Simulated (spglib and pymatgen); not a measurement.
An unreduced description of a crystal follows.

```xyz
10
Lattice="1.9169 1.9169 4.6328 3.8338 0.0000 0.0000 0.0000 3.8338 -9.2657" Properties=species:S:1:pos:R:3 pbc="T T T"
Er     1.6821     4.5302    -7.1369
Er     3.5990     2.6132    -2.5041
Ni     1.6821     2.6132    -4.8205
Ni     3.5990     0.6963    -0.1877
Ni     3.5990     4.5302    -4.8205
Ni     1.6821     2.6132    -0.1877
P      1.6821     4.5302    -3.6388
P      3.5990     2.6132    -6.0022
P      3.5990     2.6132     0.9941
P      1.6821     0.6963    -1.3694
```

Question: What is the symmetry of this crystal? Give space group, standard cell and sites.

Answer: Tetragonal, point group 4/mmm, Pearson symbol tI10; the primitive cell holds 5 atoms. Sites, in one of the equivalent choices of origin:

Space group I4/mmm (No. 139); a = 3.834 Å, b = 3.834 Å, c = 9.266 Å, α = 90.00°, β = 90.00°, γ = 90.00°

```csv
atom,site,symmetry,x,y,z
Er,2a,4/mmm,0.0000,0.0000,0.0000
Ni,4d,-4m2,0.0000,0.5000,0.2500
P,4e,4mm,0.0000,0.0000,0.3775
```

Structure: Materials Project mp-3455, relaxed with DFT. By spglib and pymatgen, symprec 0.01 Å.
